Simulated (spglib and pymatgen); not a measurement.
```yaml
crystal:
  lattice:
    - [-3.78465, 3.79989, 5.36857]
    - [3.78465, -3.79989, 5.36857]
    - [3.78465, 3.79989, -5.36857]
  atoms:
    - { symbol: Sn, position: [0.24980, 0.50020, 0.25040] }
    - { symbol: Sn, position: [0.24980, 0.99940, 0.74960] }
    - { symbol: Sb, position: [0.24970, 0.50010, 0.74960] }
    - { symbol: Sb, position: [0.75050, 0.50010, 0.25040] }
    - { symbol: Pb, position: [0.74970, 0.00150, 0.25180] }
    - { symbol: Pb, position: [0.74970, 0.49790, 0.74820] }
    - { symbol: Pb, position: [0.75010, 0.00100, 0.74910] }
    - { symbol: Pb, position: [0.25190, 0.00100, 0.25090] }
    - { symbol: O, position: [0.16960, 0.16960, 0.00000] }
    - { symbol: O, position: [0.56960, 0.56960, 0.00000] }
    - { symbol: O, position: [0.17190, 0.57210, 0.99040] }
    - { symbol: O, position: [0.58170, 0.18150, 0.00960] }
    - { symbol: O, position: [0.17190, 0.18150, 0.59980] }
    - { symbol: O, position: [0.58170, 0.57210, 0.40020] }
    - { symbol: O, position: [0.32810, 0.82810, 0.50000] }
    - { symbol: O, position: [0.93230, 0.43230, 0.50000] }
    - { symbol: O, position: [0.32630, 0.43020, 0.50970] }
    - { symbol: O, position: [0.92050, 0.81660, 0.49030] }
    - { symbol: O, position: [0.32630, 0.81660, 0.89610] }
    - { symbol: O, position: [0.92050, 0.43020, 0.10390] }
    - { symbol: O, position: [0.87320, 0.87320, 0.00000] }
```

### Question
Write the same structure as an XYZ file.

### Answer

```xyz
21
Lattice="-3.7847 3.7999 5.3686 3.7847 -3.7999 5.3686 3.7847 3.7999 -5.3686" Properties=species:S:1:pos:R:3 pbc="T T T"
Sn     1.8954     0.0000     2.6821
Sn     5.6739     0.0000     2.6821
Sb     3.7847     1.8969     0.0011
Sb     0.0000     1.9030     5.3696
Pb    -1.8787     3.7999     2.6811
Pb     1.8787     3.7999     2.6811
Pb     0.0000     5.6930     0.0107
Pb     0.0000     1.9068     0.0107
O      0.0000     0.0000     1.8210
O      0.0000     0.0000     6.1159
O      5.2629     2.2427    -1.3228
O     -1.4783     1.5572     4.0458
O      2.3064     2.2427    -1.3228
O      1.4783     1.5572     4.0458
O      3.7847     0.0000     3.5229
O      0.0000     3.7999     4.6417
O      2.3223     1.5420     1.3250
O      1.4624     2.2579     6.6935
O      5.2470     1.5420     1.3250
O     -1.4624     2.2579     6.6935
O      0.0000     0.0000     9.3757
```

The structure is the DFT-relaxed one (GGA, GGA+U or r2SCAN) of Materials Project entry mp-1219056. Analysis: spglib and pymatgen, 0.01 Å.
